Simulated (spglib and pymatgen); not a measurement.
```cif
data_Bi2Nd2O12Sr4
_chemical_formula_sum 'Sr4 Nd2 Bi2 O12'
_space_group_name_H-M_alt 'P21/c'
_space_group_IT_number 14
_space_group_name_Hall '-P 2ybc'
_cell_length_a 6.02212
_cell_length_b 6.19698
_cell_length_c 10.48812
_cell_angle_alpha 90.000
_cell_angle_beta 124.755
_cell_angle_gamma 90.000
loop_
_atom_site_label
_atom_site_type_symbol
_atom_site_symmetry_multiplicity
_atom_site_Wyckoff_symbol
_atom_site_fract_x
_atom_site_fract_y
_atom_site_fract_z
_atom_site_occupancy
Sr1 Sr 4 e 0.23712 0.54740 0.25106 1
Nd1 Nd 2 d 0.50000 0.00000 0.50000 1
Bi1 Bi 2 a 0.00000 0.00000 0.00000 1
O1 O 4 e 0.23286 0.30606 0.44709 1
O2 O 4 e 0.87034 0.28403 0.05968 1
O3 O 4 e 0.65815 0.45646 0.26299 1
```

Which lines does a powder of this crystal give with neutron radiation (λ = 1.5401 Å)?

Simulated powder pattern, neutron, λ = 1.5401 Å (kinematic, ideal powder, no thermal factors, coherent scattering alone; the 30 strongest lines at most, above 1 %, up to 2θ = 90°):

| 2θ (°) | I/Imax (%) | hkl |
|---|---|---|
| 20.54 | 18 | (-1 1 1) |
| 28.78 | 16 | (020) |
| 29.19 | 34 | (111) |
| 29.30 | 36 | (-1 1 3) |
| 33.04 | 16 | (-2 1 2) |
| 34.49 | 20 | (102) |
| 34.63 | 22 | (-1 0 4) |
| 34.63 | 15 | (-2 1 1) |
| 35.65 | 25 | (022) |
| 41.78 | 100 | (-2 2 2) |
| 41.89 | 48 | (004) |
| 46.42 | 14 | (-1 3 1) |
| 47.69 | 18 | (-1 3 2) |
| 51.32 | 21 | (-1 3 3) |
| 51.62 | 39 | (024) |
| 52.01 | 22 | (202) |
| 52.25 | 38 | (-3 1 1) |
| 52.44 | 52 | (-3 1 5) |
| 59.61 | 17 | (040) |
| 60.53 | 27 | (222) |
| 60.77 | 28 | (-2 2 6) |
| 61.76 | 18 | (-1 4 1) |
| 63.68 | 18 | (-1 2 6) |
| 73.07 | 16 | (134)+(-4 2 2) |
| 75.50 | 14 | (044) |
| 76.71 | 14 | (-2 4 5) |
| 79.66 | 17 | (150)+(-3 2 8) |
| 84.51 | 24 | (-3 1 9) |
| 84.84 | 23 | (-5 1 3) |
| 85.10 | 18 | (-5 1 7) |

Coordinates from mp-23093 of the Materials Project (computed, not measured). Analysis: spglib and pymatgen, 0.01 Å.
